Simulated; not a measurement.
## How far to go with shifted k-point meshes: AlH3 (R3, 8 atoms in the cell)

```yaml
crystal:
  lattice:
    - [2.21472, 1.27867, 3.92305]
    - [-2.21472, 1.27867, 3.92305]
    - [0.00000, -2.55734, 3.92305]
  atoms:
    - { symbol: Al, position: [0.00425, 0.00425, 0.00425] }
    - { symbol: Al, position: [0.50000, 0.50000, 0.50000] }
    - { symbol: H, position: [0.88262, 0.25000, 0.61738] }
    - { symbol: H, position: [0.11738, 0.75000, 0.38262] }
    - { symbol: H, position: [0.61738, 0.88262, 0.25000] }
    - { symbol: H, position: [0.38262, 0.11738, 0.75000] }
    - { symbol: H, position: [0.25000, 0.61738, 0.88262] }
    - { symbol: H, position: [0.75000, 0.38262, 0.11738] }
```

Level of theory: PBEsol, default PAW files made with PBE (plane waves).

Base settings: basis.ecutwfc = 420 eV; kpoints.mp_grid.grid = 7 7 7; hamiltonian.xc = pbesol; hamiltonian.pseudopotentials = {kind: paw} (the program's default PAW files); scf.occupations.method = fixed.

In this ladder: kpoints.mp_grid.shift = 0.5 0.5 0.5.

Shifted meshes do not hold Γ, so a gap read on them misses any band edge there.

Only quantities that move along the ladder and can be compared are tabulated.

The count of work is k-points × plane waves × bands × iterations; it is no time. Core times come from one kind of shared machine, to one figure; runs under 30 s give none.

The starting cell comes from a database of computed structures (which also holds hypothetical and non-ambient phases and stackings), without a prior relaxation at this level. Its lattice was rescaled by up to half a per cent. One atom was moved a little off its site on purpose. The program's pressure includes its estimate of the finite-basis (Pulay) stress.

Steps (kpoints.mp_grid.grid): 2 2 2; 3 3 3; 4 4 4; 5 5 5; 6 6 6; 7 7 7; 8 8 8; 9 9 9; 10 10 10; 11 11 11; 12 12 12; 13 13 13; 14 14 14; 16 16 16; 18 18 18; 20 20 20.

Question: What is the coarsest kpoints.mp_grid.grid that holds the free energy within 2 meV/atom of the last step, with all finer ones?

Answer: 3 3 3, at 0.0045 of the last step's count of work; the step before is off by 17 meV/atom.

Question: What is the coarsest kpoints.mp_grid.grid that holds the forces within 0.01 eV/Å of the last step, with all finer ones?

Answer: 3 3 3, at 0.0045 of the last step's count of work; the step before is off by 0.016 eV/Å.

```csv
kpoints.mp_grid.grid,free energy less the last step's (meV/atom),pressure (GPa),largest difference of a force vector from the last step's (eV/Å),gap on the mesh (eV),count of work / last,core time / last (rough)
2 2 2,16.54,0.87,0.016,3.996,0.0015,–
3 3 3,-0.18,0.37,0.006,3.195,0.0045,–
4 4 4,-0.13,0.39,0.001,2.830,0.0090,–
5 5 5,0.00,0.40,0.000,2.633,0.017,–
6 6 6,0.01,0.40,0.000,2.521,0.028,–
7 7 7,0.00,0.40,0.000,2.431,0.045,–
8 8 8,0.00,0.40,0.000,2.381,0.066,–
9 9 9,0.00,0.40,0.000,2.351,0.093,–
10 10 10,0.00,0.40,0.000,2.330,0.13,–
11 11 11,0.00,0.40,0.000,2.310,0.17,–
12 12 12,0.00,0.40,0.000,2.291,0.22,–
13 13 13,0.00,0.40,0.000,2.279,0.28,–
14 14 14,0.00,0.40,0.000,2.271,0.34,0.3
16 16 16,0.00,0.40,0.000,2.252,0.51,0.5
18 18 18,0.00,0.40,0.000,2.242,0.73,0.7
20 20 20,0.00,0.40,0.000,2.234,1.0,1
```

Keys are those of the program.
